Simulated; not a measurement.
Input (B3LYP/6-31G*):

Input for the program:
```yaml
crystal:
  periodic: [false, false, false]
  atoms:
    - {symbol: B, position_ang: [0.01853438, 0.02792480, -1.60707055]}
    - {symbol: Na, position_ang: [-0.01381052, -0.02080760, 1.19747621]}
    - {symbol: H, position_ang: [1.21906428, 0.02902671, -1.69847609]}
    - {symbol: H, position_ang: [-0.57948912, 1.06866708, -1.70115383]}
    - {symbol: H, position_ang: [-0.58033137, -1.00843416, -1.73725570]}
basis:
  gaussian:
    orbitals: 6-31G*
hamiltonian:
  xc: {name: B3LYP}
total_charge: -1
phonons: {temperatures: {t_min: 298.15, t_max: 298.15, t_step: 100}}
```

Output:

```
Functional definition: B3LYP
integrals: 0.01 GiB planned
426 factors; integrals over basis functions are off by at most 5.2e-4 eV
mean field: 0.09 GiB planned
mean field evaluation 1: about -5139.7471 eV, gradient 1.1e1 eV
mean field evaluation 2: about -5132.8752 eV, gradient 3.7e1 eV
mean field evaluation 4: about -5141.0884 eV, gradient 1.8e0 eV
mean field evaluation 8: about -5141.1098 eV, gradient 1.7e-2 eV
mean field -5141.10976360 eV, -188.9322990428 hartree, gradient 3.7e-5 eV, S^2 0.000000; 0 other end points of the search recorded, 0 dependent functions left out
the calculation of the forces begins
reference -5141.10998034 eV, -188.9323070079 hartree; 10, 10 occupied and 30, 30 virtual orbitals, 426 factors
these checks for a lower state are left out or cut short: stability, starts, cluster_reference, orbital_swaps, neighbouring_geometries, increment
integrals: 0.01 GiB planned
426 factors; integrals over basis functions are off by at most 5.2e-4 eV
mean field: 0.09 GiB planned
mean field evaluation 16: about -5141.1097 eV, gradient 5.7e-2 eV
mean field -5141.10973991 eV, -188.9322981725 hartree, gradient 1.0e-6 eV, S^2 0.000000; 0 other end points of the search recorded, 0 dependent functions left out
the calculation of the forces begins
reference -5141.10995660 eV, -188.9323061356 hartree; 10, 10 occupied and 30, 30 virtual orbitals, 426 factors
these checks for a lower state are left out or cut short: stability, starts, cluster_reference, orbital_swaps, neighbouring_geometries, increment
integrals: 0.01 GiB planned
426 factors; integrals over basis functions are off by at most 5.2e-4 eV
mean field: 0.09 GiB planned
mean field -5141.10974649 eV, -188.9322984142 hartree, gradient 7.4e-7 eV, S^2 0.000000; 0 other end points of the search recorded, 0 dependent functions left out
the calculation of the forces begins
reference -5141.10996329 eV, -188.9323063812 hartree; 10, 10 occupied and 30, 30 virtual orbitals, 426 factors
these checks for a lower state are left out or cut short: stability, starts, cluster_reference, orbital_swaps, neighbouring_geometries, increment
integrals: 0.01 GiB planned
426 factors; integrals over basis functions are off by at most 5.2e-4 eV
mean field: 0.09 GiB planned
mean field evaluation 32: about -5141.1096 eV, gradient 3.6e-5 eV
mean field -5141.10964835 eV, -188.9322948075 hartree, gradient 6.0e-7 eV, S^2 0.000000; 0 other end points of the search recorded, 0 dependent functions left out
the calculation of the forces begins
reference -5141.10986507 eV, -188.9323027719 hartree; 10, 10 occupied and 30, 30 virtual orbitals, 426 factors
these checks for a lower state are left out or cut short: stability, starts, cluster_reference, orbital_swaps, neighbouring_geometries, increment
integrals: 0.01 GiB planned
426 factors; integrals over basis functions are off by at most 5.2e-4 eV
mean field: 0.09 GiB planned
mean field -5141.10964790 eV, -188.9322947912 hartree, gradient 6.7e-7 eV, S^2 0.000000; 0 other end points of the search recorded, 0 dependent functions left out
the calculation of the forces begins
reference -5141.10986466 eV, -188.9323027569 hartree; 10, 10 occupied and 30, 30 virtual orbitals, 426 factors
these checks for a lower state are left out or cut short: stability, starts, cluster_reference, orbital_swaps, neighbouring_geometries, increment
integrals: 0.01 GiB planned
426 factors; integrals over basis functions are off by at most 5.2e-4 eV
mean field: 0.09 GiB planned
mean field -5141.10976224 eV, -188.9322989928 hartree, gradient 8.5e-6 eV, S^2 0.000000; 0 other end points of the search recorded, 0 dependent functions left out
the calculation of the forces begins
reference -5141.10997904 eV, -188.9323069604 hartree; 10, 10 occupied and 30, 30 virtual orbitals, 426 factors
these checks for a lower state are left out or cut short: stability, starts, cluster_reference, orbital_swaps, neighbouring_geometries, increment
integrals: 0.01 GiB planned
426 factors; integrals over basis functions are off by at most 5.2e-4 eV
mean field: 0.09 GiB planned
mean field -5141.10975997 eV, -188.9322989094 hartree, gradient 8.3e-6 eV, S^2 0.000000; 0 other end points of the search recorded, 0 dependent functions left out
the calculation of the forces begins
reference -5141.10997664 eV, -188.9323068720 hartree; 10, 10 occupied and 30, 30 virtual orbitals, 426 factors
these checks for a lower state are left out or cut short: stability, starts, cluster_reference, orbital_swaps, neighbouring_geometries, increment
integrals: 0.01 GiB planned
426 factors; integrals over basis functions are off by at most 5.2e-4 eV
mean field: 0.09 GiB planned
mean field -5141.10976330 eV, -188.9322990318 hartree, gradient 1.3e-6 eV, S^2 0.000000; 0 other end points of the search recorded, 0 dependent functions left out
the calculation of the forces begins
reference -5141.10998004 eV, -188.9323069969 hartree; 10, 10 occupied and 30, 30 virtual orbitals, 426 factors
these checks for a lower state are left out or cut short: stability, starts, cluster_reference, orbital_swaps, neighbouring_geometries, increment
integrals: 0.01 GiB planned
426 factors; integrals over basis functions are off by at most 5.2e-4 eV
mean field: 0.09 GiB planned
mean field -5141.10976328 eV, -188.9322990313 hartree, gradient 1.5e-6 eV, S^2 0.000000; 0 other end points of the search recorded, 0 dependent functions left out
the calculation of the forces begins
reference -5141.10998002 eV, -188.9323069962 hartree; 10, 10 occupied and 30, 30 virtual orbitals, 426 factors
these checks for a lower state are left out or cut short: stability, starts, cluster_reference, orbital_swaps, neighbouring_geometries, increment
integrals: 0.01 GiB planned
426 factors; integrals over basis functions are off by at most 5.2e-4 eV
mean field: 0.09 GiB planned
mean field evaluation 64: about -5141.1098 eV, gradient 1.5e-6 eV
mean field -5141.10976110 eV, -188.9322989512 hartree, gradient 1.5e-6 eV, S^2 0.000000; 0 other end points of the search recorded, 0 dependent functions left out
the calculation of the forces begins
reference -5141.10997783 eV, -188.9323069159 hartree; 10, 10 occupied and 30, 30 virtual orbitals, 426 factors
these checks for a lower state are left out or cut short: stability, starts, cluster_reference, orbital_swaps, neighbouring_geometries, increment
integrals: 0.01 GiB planned
426 factors; integrals over basis functions are off by at most 5.2e-4 eV
mean field: 0.09 GiB planned
mean field -5141.10975965 eV, -188.9322988977 hartree, gradient 2.0e-6 eV, S^2 0.000000; 0 other end points of the search recorded, 0 dependent functions left out
the calculation of the forces begins
reference -5141.10997640 eV, -188.9323068631 hartree; 10, 10 occupied and 30, 30 virtual orbitals, 426 factors
these checks for a lower state are left out or cut short: stability, starts, cluster_reference, orbital_swaps, neighbouring_geometries, increment
integrals: 0.01 GiB planned
426 factors; integrals over basis functions are off by at most 5.2e-4 eV
mean field: 0.09 GiB planned
mean field -5141.10972304 eV, -188.9322975523 hartree, gradient 1.7e-6 eV, S^2 0.000000; 0 other end points of the search recorded, 0 dependent functions left out
the calculation of the forces begins
reference -5141.10993982 eV, -188.9323055190 hartree; 10, 10 occupied and 30, 30 virtual orbitals, 426 factors
these checks for a lower state are left out or cut short: stability, starts, cluster_reference, orbital_swaps, neighbouring_geometries, increment
integrals: 0.01 GiB planned
426 factors; integrals over basis functions are off by at most 5.2e-4 eV
mean field: 0.09 GiB planned
mean field -5141.10972392 eV, -188.9322975849 hartree, gradient 2.0e-6 eV, S^2 0.000000; 0 other end points of the search recorded, 0 dependent functions left out
the calculation of the forces begins
reference -5141.10994062 eV, -188.9323055484 hartree; 10, 10 occupied and 30, 30 virtual orbitals, 426 factors
these checks for a lower state are left out or cut short: stability, starts, cluster_reference, orbital_swaps, neighbouring_geometries, increment
integrals: 0.01 GiB planned
426 factors; integrals over basis functions are off by at most 5.2e-4 eV
mean field: 0.09 GiB planned
mean field -5141.10973925 eV, -188.9322981482 hartree, gradient 1.4e-6 eV, S^2 0.000000; 0 other end points of the search recorded, 0 dependent functions left out
the calculation of the forces begins
reference -5141.10995597 eV, -188.9323061125 hartree; 10, 10 occupied and 30, 30 virtual orbitals, 426 factors
these checks for a lower state are left out or cut short: stability, starts, cluster_reference, orbital_swaps, neighbouring_geometries, increment
integrals: 0.01 GiB planned
426 factors; integrals over basis functions are off by at most 5.2e-4 eV
mean field: 0.09 GiB planned
mean field evaluation 96: about -5141.1097 eV, gradient 1.3e-6 eV
mean field -5141.10973852 eV, -188.9322981211 hartree, gradient 1.3e-6 eV, S^2 0.000000; 0 other end points of the search recorded, 0 dependent functions left out
the calculation of the forces begins
reference -5141.10995528 eV, -188.9323060869 hartree; 10, 10 occupied and 30, 30 virtual orbitals, 426 factors
these checks for a lower state are left out or cut short: stability, starts, cluster_reference, orbital_swaps, neighbouring_geometries, increment
integrals: 0.01 GiB planned
426 factors; integrals over basis functions are off by at most 5.2e-4 eV
mean field: 0.09 GiB planned
mean field -5141.10970767 eV, -188.9322969877 hartree, gradient 2.3e-6 eV, S^2 0.000000; 0 other end points of the search recorded, 0 dependent functions left out
the calculation of the forces begins
reference -5141.10992444 eV, -188.9323049538 hartree; 10, 10 occupied and 30, 30 virtual orbitals, 426 factors
these checks for a lower state are left out or cut short: stability, starts, cluster_reference, orbital_swaps, neighbouring_geometries, increment
integrals: 0.01 GiB planned
426 factors; integrals over basis functions are off by at most 5.2e-4 eV
mean field: 0.09 GiB planned
mean field -5141.10970853 eV, -188.9322970191 hartree, gradient 1.3e-6 eV, S^2 0.000000; 0 other end points of the search recorded, 0 dependent functions left out
the calculation of the forces begins
reference -5141.10992524 eV, -188.9323049832 hartree; 10, 10 occupied and 30, 30 virtual orbitals, 426 factors
these checks for a lower state are left out or cut short: stability, starts, cluster_reference, orbital_swaps, neighbouring_geometries, increment
integrals: 0.01 GiB planned
426 factors; integrals over basis functions are off by at most 5.2e-4 eV
mean field: 0.09 GiB planned
mean field -5141.10975963 eV, -188.9322988972 hartree, gradient 2.1e-6 eV, S^2 0.000000; 0 other end points of the search recorded, 0 dependent functions left out
the calculation of the forces begins
reference -5141.10997638 eV, -188.9323068623 hartree; 10, 10 occupied and 30, 30 virtual orbitals, 426 factors
these checks for a lower state are left out or cut short: stability, starts, cluster_reference, orbital_swaps, neighbouring_geometries, increment
integrals: 0.01 GiB planned
426 factors; integrals over basis functions are off by at most 5.2e-4 eV
mean field: 0.09 GiB planned
mean field -5141.10976107 eV, -188.9322989499 hartree, gradient 1.5e-6 eV, S^2 0.000000; 0 other end points of the search recorded, 0 dependent functions left out
the calculation of the forces begins
reference -5141.10997781 eV, -188.9323069149 hartree; 10, 10 occupied and 30, 30 virtual orbitals, 426 factors
Total energy: -5141.10998034 eV, -188.9323070079 hartree
Atom 0 at     0.018534     0.027925    -1.607071 Å, force    -0.000007    -0.000023     0.001324 eV/Å
Atom 1 at    -0.013811    -0.020808     1.197476 Å, force     0.000004     0.000008    -0.000456 eV/Å
Atom 2 at     1.219064     0.029027    -1.698476 Å, force    -0.000293     0.000005    -0.000295 eV/Å
Atom 3 at    -0.579489     1.068667    -1.701154 Å, force     0.000148    -0.000243    -0.000291 eV/Å
Atom 4 at    -0.580331    -1.008434    -1.737256 Å, force     0.000148     0.000253    -0.000282 eV/Å
Dipole moment:     0.007712     0.011666    -0.671383 e Å
Vibrations: 158.39 315.68 315.72 819.93 1179.77 1179.77 2511.14 2613.62 2613.62 cm⁻¹, zero-point energy 0.725781 eV
```

The blocks after the first are displaced geometries, from whose forces the wavenumbers follow.

The dipole moment of an ion depends on the origin.
